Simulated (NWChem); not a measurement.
Molecule: C2H5ClF2Si; SMILES Cl[SiH2]C(F)(F)C

```xyz
11

C     -1.3076    -1.1280     0.9206
C     -0.1345    -1.0235    -0.0114
F     -0.5664    -1.1858    -1.2967
F      0.7396    -2.0524     0.2398
Si     0.9336     0.5758     0.0716
Cl    -0.2958     2.2133    -0.2193
H     -2.0205    -0.3156     0.7239
H     -1.8050    -2.0956     0.7556
H     -0.9748    -1.0682     1.9662
H      1.9544     0.5210    -1.0055
H      1.5581     0.6771     1.4183
```
Atoms are numbered in this order, from 1.

Computed with NWChem. The geometry was optimised at PBE0/def2-SVP. Level: PBE0/def2-SVP with SMD (1 M gas to 1 M solution), gas-phase geometry. Reactions with the solvent are ignored.

For solvent water:

```yaml
solvation free energy (kcal/mol): 0.6
cavity-dispersion-structure term (kcal/mol): 4.0
dipole in solution (D): 1.91
```

Problem. What are these values for solvent toluene?

Solution. solvation free energy (kcal/mol): -3.0
cavity-dispersion-structure term (kcal/mol): -1.1
dipole in solution (D): 1.70
